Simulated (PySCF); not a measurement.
Gas-phase reaction: Si2O(OH)6 + 2 SiH3Br = 2 O2 + 3 H3SiOH + SiBr2

Energies from PySCF, thermal terms from the rigid-rotor harmonic-oscillator model, ideal gas at 1 bar. † marks an energy on the PBE0/def2-TZVP geometry and frequencies; other levels use their own. MP2 and CCSD(T) freeze the core. Open shells (unrestricted): O2 (multiplicity 3); the rest are closed-shell singlets. B3LYP is the form with VWN-RPA correlation. Br: all electrons, no relativistic terms. Si2O(OH)6, H3SiOH: computed as isolated molecules; such fragments, hydroxides, amides, oligomers or adducts are transient or little studied in the gas. MP2 isn't extrapolated to the basis-set limit. CCSD(T) isn't extrapolated to the basis-set limit.

```
level               ΔH°(298 K), kJ
------------------  --------------
B3LYP/def2-TZVP†        (withheld)
CCSD(T)/def2-SVP†       (withheld)
MP2/def2-SVP†                 1601
PBE0/def2-SVP†          (withheld)
PBE0/def2-TZVP                1603
ωB97X-V/def2-TZVP†            1640
```

Complete the blanks.


- B3LYP/def2-TZVP†, ΔH°(298 K), kJ: 1565
- CCSD(T)/def2-SVP†, ΔH°(298 K), kJ: 1528
- PBE0/def2-SVP†, ΔH°(298 K), kJ: 1525
